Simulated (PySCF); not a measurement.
## Computed properties of CF3I, SMILES C(I)(F)(F)F

trifluoroiodomethane (CF₃I), SMILES FC(F)(I)F. Geometry: r2SCAN-D4/def2-SVP. The def2 effective core potentials stand for the cores of I; spin–orbit coupling is left out. The values are those of a single conformer. All values are computed for the isolated molecule unless a solvent is named; none is compared with measurement here.

**Structure.** The optimised structure has C3v symmetry. All 9 harmonic modes at r2SCAN-D4/def2-SVP (PySCF) are real, so it is a minimum. With heavy atoms numbered as in [F:1][C:2]([F:3])([F:4])[I:5], the shortest bond between them is F1–C2 at 1.325 Å and the longest C2–I5 at 2.180 Å.

**Vibrations.** The strongest infrared lines (harmonic, unscaled, degenerate partners summed) lie at 1068 cm⁻¹ (646 km/mol, C 63 %, F 37 %), 1235 cm⁻¹ (556 km/mol, C 74 %, F 26 %), 750 cm⁻¹ (73 km/mol, F 76 %, C 23 %). The softest mode is at 268 cm⁻¹ and the zero-point energy is 8.8 kcal/mol.

**Electronic structure.** r2SCAN/def2-TZVP (PySCF) places the frontier levels at -7.30 and -2.71 eV, a gap of 4.59 eV, and gives a dipole moment of 0.44 D and a mean polarisability of 44.7 bohr³. PBE/def2-TZVP (PySCF) at the same geometry gives -6.97 and -2.83 eV, so its gap is 0.45 eV narrower. An orbital gap is neither the optical nor the fundamental gap.

**Excitations.** TDA-M06-2X/def2-SVPD (PySCF) has S1 at 4.65 eV (267 nm, f = 0.001, dark); the most intense of the 10 singlets computed lies at 7.76 eV (f = 0.31). Strengths of degenerate partners are summed. T1 (TDA) is at 4.00 eV, 0.65 eV under S1. TDA-PBE/def2-SVPD (PySCF) puts S1 at 4.46 eV. No vertical singlet excitation falls in the visible range (under 3.1 eV).
